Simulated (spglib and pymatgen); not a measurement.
Space group C2/c (No. 15); a = 15.771 Å, b = 7.685 Å, c = 10.695 Å, α = 90.00°, β = 99.08°, γ = 90.00°

```csv
atom,site,symmetry,x,y,z
Tb,8f,1,0.2017,0.1261,0.1809
Tb,4e,2,0.0000,0.6117,0.2500
Si,8f,1,0.1583,0.5380,0.0254
S,8f,1,0.2828,0.4321,0.0872
S,8f,1,0.1475,0.4027,0.3295
S,8f,1,0.0677,0.3370,0.0349
S,8f,1,0.3566,0.2516,0.3541
I,4e,2,0.0000,0.0178,0.2500
```

**Question.** Decompose the zone-centre vibrations into irreducible representations and say which are IR or Raman active.

**Answer.** Point group 2/m, 28 atoms in the primitive cell, 84 modes. Γ = 20Ag + 22Bg + 20Au + 22Bu. Acoustic: Au + 2Bu. IR active: 19Au + 20Bu. Raman active: 20Ag + 22Bg. Silent: none. (Labels as in phonopy's character tables, standard setting.)

**Question.** Can this crystal be polar, piezoelectric or chiral, and how many independent tensor components has it?

**Answer.** 
```
Property                                                                                                     Value
------------------------  ----------------------------------------------------------------------------------------
Point group                                                                                                    2/m
Centre of inversion                                                                                            yes
Chiral (Sohncke) group                                                                                          no
Spontaneous polarisation                                                                                 forbidden
Dielectric tensor                                                       4 independent; non-zero ε11, ε22, ε33, ε13
Piezoelectric tensor                                                                                      all zero
Elastic tensor            13 independent; non-zero C11, C12, C13, C15, C22, C23, C25, C33, C35, C44, C46, C55, C66
```

(Cartesian frame: b along y, a along x; Voigt indices.)

Structure: Materials Project mp-560853, relaxed with DFT. Analysis: spglib and pymatgen, 0.01 Å.
